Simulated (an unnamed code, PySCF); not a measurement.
Reaction: C3H6O (propan-2-one, SMILES CC(C)=O) → C2H3O (SMILES [C](=O)C, doublet) + CH3 (SMILES [CH3], doublet) (the C-C bond breaks)
Each species at its own B3LYP-D3(BJ)/def2-TZVP minimum (unnamed code).

Property: bond dissociation energy (enthalpy at 298 K, ideal-gas terms from PySCF's Hessians at B3LYP-D3(BJ)/def2-TZVP), in kcal/mol. UHF or UKS for unpaired electrons; spin-orbit terms are left out. Correlated methods leave the cores frozen. Rows without X2C or -DK are non-relativistic. CBS(X,Y): correlation extrapolated as X^-3, Hartree-Fock from the larger set. A bracket is a step between two methods taken in the basis named. The functionals are non-relativistic, so their misses hold any scalar relativity. Double hybrids freeze cores in their MP2 part. '+ core + X2C': CCSD(T) terms for core correlation (cc-pwCVTZ) and scalar relativity (cc-pVTZ-DK).

From measured enthalpies of formation at 298 K: 84.3 kcal/mol (Active Thermochemical Tables 1.112 (ions: stationary electron), as tabulated in the package chemicals). The calculations leave out spin-orbit terms.

```tsv
level	program	bond dissociation energy (kcal/mol)	error against that value
HF/cc-pVDZ	unnamed code	59.2	-25.1
HF/cc-pVTZ	unnamed code	58.0	-26.3
r2SCAN/def2-TZVPD	unnamed code	77.6	-6.7
B3LYP/def2-TZVPD	unnamed code	77.2	-7.1
PBE0/def2-TZVPD	unnamed code	81.7	-2.6
r2SCANh/def2-TZVPD	unnamed code	77.6	-6.7
wB97M-V/def2-TZVPD	unnamed code	84.7	0.4
B2PLYP/def2-TZVPD	unnamed code	79.7	-4.6
MP2/cc-pVDZ	unnamed code	83.8	-0.5
MP2/CBS(cc-pVTZ,cc-pVQZ)	unnamed code	88.4	4.1
CCSD/cc-pVDZ	unnamed code	79.2	-5.1
CCSDT(Q)/cc-pVDZ	unnamed code	80.3	-4.0
CCSD(T)/CBS(cc-pVTZ,cc-pVQZ) + [CCSDT(Q) - CCSD(T)]/cc-pVDZ + core + X2C	unnamed code	84.6	0.3
```
